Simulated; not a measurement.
Consider the formation energy of EuTaNO2 (P4/mmm) from the elements. Reaction: Eu (bcc) + Ta (bcc) + 1/2 N2 (gas) + O2 (gas) → EuTaNO2 (P4/mmm). A negative value means that the right-hand side lies lower. The value is per atom of the solid.

EuTaNO2 (P4/mmm), 5 atoms in the cell; this is a cell whose start was taken from, or built on, an entry of a structure database, and that this text hasn't matched to a measured one; metallic (partly filled levels) with PBE; spin state with PBE: net moment 6.9 μB a cell, k-point mesh 8×8×8 on the run's own vectors.
```
EuTaNO2
1.0
    4.02396     0.00000     0.00000
    0.00000     4.02396     0.00000
    0.00000     0.00000     4.11168
Eu Ta N O
1 1 1 2
Cartesian
  0.00000   0.00000   0.00000
  2.01198   2.01198   2.05584
  2.01198   2.01198   0.00000
  2.01198   0.00000   2.05584
  0.00000   2.01198   2.05584
```

Eu (bcc, Im-3m), 1 atom in the cell; spin state with PBE: net moment 7.3 μB a cell, k-point mesh 20×20×20 on the run's own vectors. Conventional cell: a = b = c = 4.389 Å, α = β = γ = 90.00°.

Ta (bcc, Im-3m), 1 atom in the cell, k-point mesh 26×26×26 on the run's own vectors. Conventional cell: a = 3.3204 Å, b = 3.3204 Å, c = 3.3204 Å, α = 90.00°, β = 90.00°, γ = 90.00°.

An isolated N2 molecule (singlet) in a box of 11 × 11 × 13 Å.

An isolated O2 molecule (triplet) in a box of 11 × 11 × 13 Å.

Plane-wave PAW calculations with the program, its default PAW set, cutoff 500 eV. The structures are at rest with PBE; other levels are single points on them. Neutral cells; Fermi-Dirac smearing of at most 0.10 eV in the solids, energies taken to zero width. The lattices are those relaxed with PBE, so at other levels the solids can be strained. A dispersion term (D3(BJ), or D4 for r2SCAN) was computed beside these levels and is taken off wherever the name lacks it. The PAW files were made for PBE and serve at the other functionals too. Space groups of crystals are read within 0.01 Å. Nuclei at rest; no vibrational terms. The structures are the rest points that the relaxations reached, not proven lowest. The runs are scalar-relativistic, without spin-orbit coupling. Runs with 4f elements can settle in higher electronic states, so these values are less sure. Spin states are those reached from the starting moments, not proven ground states. Where moments are parallel, another order may lie lower.

Q: Predict the value from r2SCAN.

A: -2.61 eV/atom, for Eu (bcc) + Ta (bcc) + 1/2 N2 (gas) + O2 (gas) → EuTaNO2 (P4/mmm).
